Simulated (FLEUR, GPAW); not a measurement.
A FLEUR input for a self-consistent single point of Be₃Fe (P1, 4 atoms in the cell) (DFT, PBEsol, all-electron FLAPW (FLEUR), scalar-relativistic valence):

Input of the input generator:

```
Be3Fe FLAPW
&input film=f /
6.1208229177 0.0000000000 0.0000000000
0.0000000000 6.1208229177 0.0000000000
0.0000000000 0.0000000000 6.1208229177
1.0
1.0 1.0 1.0

4
4 0.0063420000 0.4994940000 0.4993890000 : 0.00
4 0.4924130000 0.0065840000 0.5030450000 : 0.00
4 0.4953860000 0.5007450000 -0.0064770000 : 0.00
26 0.0058590000 -0.0068230000 0.0040430000 : 4.00

&comp jspins=2 /
&exco xctyp='PBEs' /
&kpt div1=6 div2=6 div3=6 gamma=t /
&end /
```

```xml
<?xml version="1.0" encoding="UTF-8" standalone="no"?>
<fleurInput fleurInputVersion="0.39">
   <comment>
      Be3Fe FLAPW                                                                                         
   </comment>
   <calculationSetup>
      <cutoffs Kmax="4.1" Gmax="16.4" GmaxXC="16.4" numbands="0"/>
      <scfLoop itmax="80" minDistance="0.00001" maxIterBroyd="25" imix="Anderson" alpha="0.05" precondParam="0.0" spinf="2.0"/>
      <coreElectrons ctail="T" frcor="F" kcrel="0" coretail_lmax="0"/>
      <xcFunctional name="PBEs" relativisticCorrections="F"/>
      <magnetism jspins="2"/>
      <soc l_soc="F" theta="0.0" phi="0.0" spav="F"/>
      <expertModes spex="0" secvar="F"/>
      <geometryOptimization l_f="T" forcealpha="1.0" forcemix="BFGS" epsdisp="0.00001" epsforce="0.00001"/>
      <ldaU l_linMix="F" mixParam="0.05" spinf="1.0"/>
   </calculationSetup>
   <cell>
      <bzIntegration valenceElectrons="22.0" mode="gauss" fermiSmearingEnergy="0.00734986">
         <kPointListSelection listName="default-1"/>
         <!-- k-points included here -->
         <xi:include xmlns:xi="http://www.w3.org/2001/XInclude" href="kpts.xml"> </xi:include>
      </bzIntegration>
      <!-- symmetry operations included here -->
      <xi:include xmlns:xi="http://www.w3.org/2001/XInclude" href="sym.xml"> </xi:include>
      <bulkLattice scale="1.0">
         <bravaisMatrix>
            <row-1>    6.1208229177000000     0.0000000000000000     0.0000000000000000</row-1>
            <row-2>    0.0000000000000000     6.1208229177000000     0.0000000000000000</row-2>
            <row-3>    0.0000000000000000     0.0000000000000000     6.1208229177000000</row-3>
         </bravaisMatrix>
      </bulkLattice>
   </cell>
   <atomSpecies>
      <species name="Beryllium (Be)" element="Be" atomicNumber="4">
         <mtSphere radius="1.98" gridPoints="685" logIncrement="0.015"/>
         <atomicCutoffs lmax="8" lnonsphr="6"/>
         <electronConfig flipSpins="F">
            <coreConfig>(1s1/2)</coreConfig>
            <valenceConfig>(2s1/2)</valenceConfig>
         </electronConfig>
         <energyParameters s="2" p="2" d="3" f="4"/>
      </species>
      <species name="Iron (Fe) 4.000" element="Fe" atomicNumber="26">
         <mtSphere radius="1.99" gridPoints="687" logIncrement="0.018"/>
         <atomicCutoffs lmax="8" lnonsphr="6"/>
         <electronConfig flipSpins="F">
            <coreConfig>(1s1/2) (2s1/2) (2p1/2) (2p3/2)</coreConfig>
            <valenceConfig>(3s1/2) (3p1/2) (3p3/2) (4s1/2) (3d3/2) (3d5/2)</valenceConfig>
            <stateOccupation state="(3d3/2)" spinUp="2.0" spinDown="0.4"/>
            <stateOccupation state="(3d5/2)" spinUp="3.0" spinDown="0.6"/>
         </electronConfig>
         <energyParameters s="4" p="4" d="3" f="4"/>
         <lo type="SCLO" l="0" n="3" eDeriv="0"/>
         <lo type="SCLO" l="1" n="3" eDeriv="0"/>
      </species>
   </atomSpecies>
   <atomGroups>
      <atomGroup species="Beryllium (Be)">
         <relPos label="                   1">.0063420000 .4994940000 .4993890000</relPos>
         <force calculate="T" relaxXYZ="TTT"/>
      </atomGroup>
      <atomGroup species="Beryllium (Be)">
         <relPos label="                   2">.4924130000 .0065840000 -.4969550000</relPos>
         <force calculate="T" relaxXYZ="TTT"/>
      </atomGroup>
      <atomGroup species="Beryllium (Be)">
         <relPos label="                   3">.4953860000 -.4992550000 -.0064770000</relPos>
         <force calculate="T" relaxXYZ="TTT"/>
      </atomGroup>
      <atomGroup species="Iron (Fe) 4.000">
         <relPos label="                   4">.0058590000 -.0068230000 .0040430000</relPos>
         <force calculate="T" relaxXYZ="TTT"/>
      </atomGroup>
   </atomGroups>
   <output dos="F" band="F" slice="F">
      <checks vchk="F" cdinf="F"/>
      <bandDOS minEnergy="-.5*Htr" maxEnergy="0.5*Htr" sigma="0.015" storeEVData="T"/>
      <vacuumDOS vacdos="F" integ="F" star="F" nstars="0" locx1="0.0" locy1="0.0" locx2="0.0" locy2="0.0" nstm="0" tworkf="0.0"/>
      <unfoldingBand unfoldBand="F" supercellX="1" supercellY="1" supercellZ="1"/>
      <plotting iplot="0" polar="F">
         <plot TwoD="T" vec1="  1.0  0.0  0.0" vec2="  0.0  1.0  0.0" vec3="  0.0  0.0  1.0" zero="  0.0  0.0  0.0" file="plot"/>
      </plotting>
      <chargeDensitySlicing numkpt="0" minEigenval="0.0" maxEigenval="0.0" nnne="0" pallst="F"/>
      <specialOutput eonly="F"/>
      <magneticCircularDichroism mcd="F" energyLo="-10.0" energyUp="0.0"/>
   </output>
  <!-- We include the file relax.xml here to enable relaxations (see documentation) -->
  <xi:include xmlns:xi="http://www.w3.org/2001/XInclude" href="relax.xml"> <xi:fallback/> </xi:include>
</fleurInput>
```

Question: Give the GPAW input for the same structure, mesh, smearing and functional.

Answer: This is the input that was run; spellings and numerical settings could be chosen otherwise.

```python
from ase import Atoms
from ase.units import GPa
from gpaw import GPAW

atoms = Atoms(['Be', 'Be', 'Be', 'Fe'],
              cell=[[3.239000, 0.000000, 0.000000],
                    [0.000000, 3.239000, 0.000000],
                    [0.000000, 0.000000, 3.239000]],
              positions=[[0.020542, 1.617861, 1.617521],
                         [1.594926, 0.021326, 1.629363],
                         [1.604555, 1.621913, -0.020979],
                         [0.018977, -0.022100, 0.013095]],
              pbc=True)

atoms.set_initial_magnetic_moments([0.0, 0.0, 0.0, 4.0])

calc = GPAW(spinpol=True,
            mode={'name': 'pw', 'ecut': 800},
            xc='PBEsol',
            kpts={'size': (6, 6, 6), 'gamma': True},
            occupations={'name': 'methfessel-paxton', 'width': 0.2, 'order': 0},
            nbands=-10,
            convergence={'density': 1e-05, 'energy': 1e-05},
            symmetry={'symmorphic': False, 'tolerance': 0.0005},
            maxiter=100)

atoms.calc = calc

energy = atoms.get_potential_energy()
print('Energy (eV):', round(energy, 6))
forces = atoms.get_forces()
print('Forces (eV/Ang):')
print(forces.round(5))
stress = atoms.get_stress()
print('Stress (GPa, Voigt):', (stress / GPa).round(4))
```

Basis, cutoffs, solver keys and any potentials are the target program's own. This input uses DFT PBEsol, plane waves, GPAW PAW datasets PBEsol (made by gpaw-setup).

The starting cell comes from a database of computed structures (which also holds hypothetical and non-ambient phases and stackings), without a prior relaxation at this level. Its atoms were displaced at random from the sites of space group no. 221.
